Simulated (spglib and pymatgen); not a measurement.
Space group Pnma (No. 62); a = 7.4345 Å, b = 3.9884 Å, c = 15.4744 Å, α = β = γ = 90.00°

| atom | site | symmetry | x | y | z |
|---|---|---|---|---|---|
| Sm | 4c | .m. | 0.1433 | 0.2500 | 0.7956 |
| Sm | 4c | .m. | 0.2655 | 0.2500 | 0.0437 |
| S | 4c | .m. | 0.3747 | 0.2500 | 0.4327 |
| S | 4c | .m. | 0.1480 | 0.2500 | 0.2187 |
| S | 4c | .m. | 0.0098 | 0.2500 | 0.6086 |

Problem. Which lines does a powder of this crystal give with Cu Kα radiation (λ = 1.54184 Å)?

Solution. Simulated powder pattern, Cu Kα, λ = 1.54184 Å (kinematic, ideal powder, no thermal factors, no anomalous dispersion; the 30 strongest lines at most, above 1 %, up to 2θ = 90°):

| 2θ (°) | d (Å) | I/Imax (%) | hkl |
|---|---|---|---|
| 20.96 | 4.238 | 16 | (103) |
| 22.99 | 3.869 | 19 | (004) |
| 23.03 | 3.862 | 15 | (011) |
| 23.94 | 3.717 | 30 | (200) |
| 24.63 | 3.614 | 40 | (201) |
| 25.96 | 3.432 | 77 | (104) |
| 26.00 | 3.427 | 100 | (111) |
| 26.60 | 3.351 | 12 | (202) |
| 28.29 | 3.155 | 53 | (013) |
| 31.31 | 2.857 | 20 | (105) |
| 32.94 | 2.719 | 16 | (210) |
| 33.43 | 2.680 | 15 | (204) |
| 34.48 | 2.601 | 17 | (114) |
| 34.98 | 2.565 | 73 | (212) |
| 36.76 | 2.445 | 27 | (015) |
| 37.38 | 2.405 | 36 | (213) |
| 38.77 | 2.323 | 46 | (115) |
| 40.38 | 2.234 | 15 | (303) |
| 43.38 | 2.086 | 21 | (311) |
| 44.34 | 2.043 | 18 | (215) |
| 45.48 | 1.994 | 35 | (020) |
| 46.60 | 1.949 | 20 | (313) |
| 46.97 | 1.934 | 13 | (008)+(305) |
| 48.64 | 1.872 | 13 | (108) |
| 48.66 | 1.871 | 20 | (117)+(216) |
| 50.50 | 1.807 | 19 | (402) |
| 51.12 | 1.787 | 14 | (306) |
| 53.12 | 1.724 | 23 | (124) |
| 69.94 | 1.345 | 13 | (513) |
| 70.30 | 1.339 | 14 | (422) |

Coordinates from mp-1403 of the Materials Project (computed, not measured). Worked out with spglib and pymatgen to 0.01 Å.
